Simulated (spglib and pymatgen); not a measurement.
# PrSbPd structure problem

This cell was written in a non-standard basis with a shifted origin.

```yaml
crystal:
  lattice:
    - [-3.92307, -6.91790, 0.54013]
    - [6.88182, -3.75084, 1.94377]
    - [-5.32856, 7.61528, 0.01414]
  atoms:
    - { symbol: Pd, position: [0.16266, 0.39710, 0.76106] }
    - { symbol: Pd, position: [0.82933, 0.89710, 0.76106] }
    - { symbol: Pr, position: [0.49600, 0.61086, 0.76106] }
    - { symbol: Pr, position: [0.49600, 0.11086, 0.76106] }
    - { symbol: Sb, position: [0.82933, 0.34909, 0.76106] }
    - { symbol: Sb, position: [0.16266, 0.84909, 0.76106] }
```

Problem. What is the symmetry of this crystal? Give space group, standard cell and sites.

Solution. Hexagonal, point group 6mm, Pearson symbol hP6; the primitive cell holds 6 atoms. Sites, in one of the equivalent choices of origin:

Space group P6₃mc (No. 186); a = b = 4.602 Å, c = 8.075 Å, α = β = 90.00°, γ = 120.00°

```tsv
atom	site	symmetry	x	y	z
Pr	2a	3m.	0.0000	0.0000	0.4948
Sb	2b	3m.	0.3333	0.6667	0.2331
Pd	2b	3m.	0.6667	0.3333	0.2811
```

The structure is the DFT-relaxed one (GGA, GGA+U or r2SCAN) of Materials Project entry mp-1024964. By spglib and pymatgen, symprec 0.01 Å.
